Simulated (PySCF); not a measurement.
Gas-phase reaction: SiBr₄ + 2 SiH₃Br ⇌ 3 SiH₂ + 3 Br₂

Energies from PySCF, thermal terms from the rigid-rotor harmonic-oscillator model, ideal gas at 1 bar. Table values come from the NASA 1993 polynomials. † marks an energy on the PBE0/def2-TZVP geometry and frequencies; other levels use their own. MP2 and CCSD(T) freeze the core. 6-31G* has spherical d functions here. All species are closed-shell singlets. Br: all electrons, no relativistic terms. MP2 isn't extrapolated to the basis-set limit. CCSD(T) isn't extrapolated to the basis-set limit. The table's entry may be an old estimate for SiBr₄, SiH₃Br, SiH₂ (not checked at source).

```tsv
level	ΔH°(298 K), kJ
table	1400.7
CCSD(T)/def2-SVP†	[?]
HF/6-31G*	[?]
MP2/def2-TZVPP†	1580.9
PBE/def2-SVP	1420.5
PBE/def2-TZVP†	1421.1
PBE0/def2-SVP†	[?]
r2SCAN/def2-TZVP†	1543.0
ωB97M-V/def2-TZVP†	[?]
ωB97X-V/def2-TZVP†	1503.7
```

Task: Complete the blanks.

Result: 
- CCSD(T)/def2-SVP†, ΔH°(298 K), kJ: 1415.7
- HF/6-31G*, ΔH°(298 K), kJ: 1416.2
- PBE0/def2-SVP†, ΔH°(298 K), kJ: 1482.0
- ωB97M-V/def2-TZVP†, ΔH°(298 K), kJ: 1465.8
